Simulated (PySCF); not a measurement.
2,2,2-trifluoroethyl 2,2-dimethylpropanoate (C₇H₁₁F₃O₂), SMILES CC(C)(C)C(=O)OCC(F)(F)F. Coordinates come from a PBE0-D3(BJ)/def2-SVP optimisation. Other conformers were not sampled.

**Question.** Give the equilibrium geometry at PBE0-D3(BJ)/def2-SVP (PySCF confirms it by a frequency run) as bond lengths and angles. (Estimate from the structure and the level; the computed values follow.)

**Answer.** Several could match; the one computed here: 
Atoms: C1 C2 C3 C4 C5 O6 O7 C8 C9 F10 F11 F12 H13 H14 H15 H16 H17 H18 H19 H20 H21 H22 H23. Bonded distances (Å): C1–C2 1.534, C1–H13 1.099, C1–H14 1.101, C1–H15 1.101, C2–C3 1.525, C2–C4 1.534, C2–C5 1.520, C3–H16 1.099, C3–H17 1.100, C3–H18 1.099, C4–H19 1.101, C4–H20 1.101, C4–H21 1.099, C5–O6 1.201, C5–O7 1.348, O7–C8 1.404, C8–C9 1.509, C8–H22 1.101, C8–H23 1.101, C9–F10 1.335, C9–F11 1.332, C9–F12 1.332. Angles (°): C2–C1–H13 111.2, C2–C1–H14 111.2, C2–C1–H15 109.7, H13–C1–H14 108.3, H13–C1–H15 108.5, H14–C1–H15 107.9, C1–C2–C3 110.7, C1–C2–C4 109.9, C1–C2–C5 108.4, C3–C2–C4 110.7, C3–C2–C5 108.7, C4–C2–C5 108.5, C2–C3–H16 111.2, C2–C3–H17 109.9, C2–C3–H18 111.2, H16–C3–H17 108.5, H16–C3–H18 107.5, H17–C3–H18 108.5, C2–C4–H19 111.2, C2–C4–H20 109.7, C2–C4–H21 111.2, H19–C4–H20 107.8, H19–C4–H21 108.3, H20–C4–H21 108.5, C2–C5–O6 126.8, C2–C5–O7 111.3, O6–C5–O7 121.9, C5–O7–C8 116.0, O7–C8–C9 107.2, O7–C8–H22 111.6, O7–C8–H23 111.6, C9–C8–H22 109.3, C9–C8–H23 109.2, H22–C8–H23 108.0, C8–C9–F10 109.4, C8–C9–F11 111.7, C8–C9–F12 111.7, F10–C9–F11 108.1, F10–C9–F12 108.1, F11–C9–F12 107.8.
